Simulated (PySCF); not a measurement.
Gas-phase reaction: WO3 + 6 ClF → WF6 + 3 Cl2 + 3 O

Computed with PySCF and rigid-rotor harmonic-oscillator thermochemistry at 1 bar. † marks an energy on the PBE0/def2-TZVP geometry and frequencies; other levels use their own. CCSD(T) freezes the core. Open shells (unrestricted): O (multiplicity 3, electronic degeneracy 9); the rest are closed-shell singlets. Spin-orbit splitting is ignored; it lowers the true energy and changes the entropy of O. W: scalar-relativistic def2 core potential, no spin-orbit coupling. CCSD(T) isn't extrapolated to the basis-set limit. The harmonic model lacks anharmonicity and excited electronic states, which grow with temperature; levels with a mode under 35 cm⁻¹ are left out. Warning, large T1 diagnostic: WF6, WO3 (CCSD(T)/def2-SVP†).

```
level               ΔE electronic, kJ  ΔH°(298 K), kJ  ΔS°(298 K), J/K  ΔG°(1400 K), kJ
------------------  -----------------  --------------  ---------------  ---------------
BLYP/def2-TZVP†                  -224            -225              -88             -137
CCSD(T)/def2-SVP†                -491            -492              -88             -404
HF/def2-TZVP†                   -1140           -1142              -88            -1053
PBE/def2-SVP                     -295            -295              -84             -211
LDA/def2-TZVP†                    -73             -75              -88               14
ωB97X-V/def2-TZVP†               -392            -393              -88             -304
```
ΔH° is lowest at HF/def2-TZVP† and highest at LDA/def2-TZVP†. No reference value is set beside these.
